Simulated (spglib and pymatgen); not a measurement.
## K₂CoP₂H₆O₈: a form to analyse

```
CELL_PARAMETERS angstrom
      6.41526    -2.68317     0.00000
      6.41526     2.68317     0.00000
     -3.14603     0.00000     6.77270
ATOMIC_POSITIONS crystal
  K  0.16530 0.16530 0.28520
  K  0.83470 0.83470 0.71480
  Co 0.50000 0.50000 0.50000
  H  0.26240 0.26240 0.88040
  H  0.73760 0.73760 0.11960
  H  0.67770 0.37850 0.84420
  H  0.32230 0.62150 0.15580
  H  0.62150 0.32230 0.15580
  H  0.37850 0.67770 0.84420
  P  0.14540 0.14540 0.73910
  P  0.85460 0.85460 0.26090
  O  0.07340 0.07340 0.86020
  O  0.92660 0.92660 0.13980
  O  0.48260 0.48260 0.78000
  O  0.51740 0.51740 0.22000
  O  0.37020 0.89560 0.61550
  O  0.62980 0.10440 0.38450
  O  0.10440 0.62980 0.38450
  O  0.89560 0.37020 0.61550
```

Problem. Give it as an XYZ file.

Solution. 
```xyz
19
Lattice="6.4153 -2.6832 0.0000 6.4153 2.6832 0.0000 -3.1460 0.0000 6.7727" Properties=species:S:1:pos:R:3 pbc="T T T"
K      1.2236     0.0000     1.9316
K      8.4609     0.0000     4.8411
Co     4.8422     0.0000     3.3864
H      0.5970     0.0000     5.9627
H      9.0875     0.0000     0.8100
H      4.1199    -0.8028     5.7175
H      5.5646     0.8028     1.0552
H      5.5646    -0.8028     1.0552
H      4.1199     0.8028     5.7175
P     -0.4597     0.0000     5.0057
P     10.1442     0.0000     1.7670
O     -1.7645     0.0000     5.8259
O     11.4489     0.0000     0.9468
O      3.7381     0.0000     5.2827
O      5.9464     0.0000     1.4900
O      6.1841     1.4097     4.1686
O      3.5004    -1.4097     2.6041
O      3.5004     1.4097     2.6041
O      6.1841    -1.4097     4.1686
```

Structure: Materials Project mp-1188582, relaxed with DFT. Analysis: spglib and pymatgen, 0.01 Å.
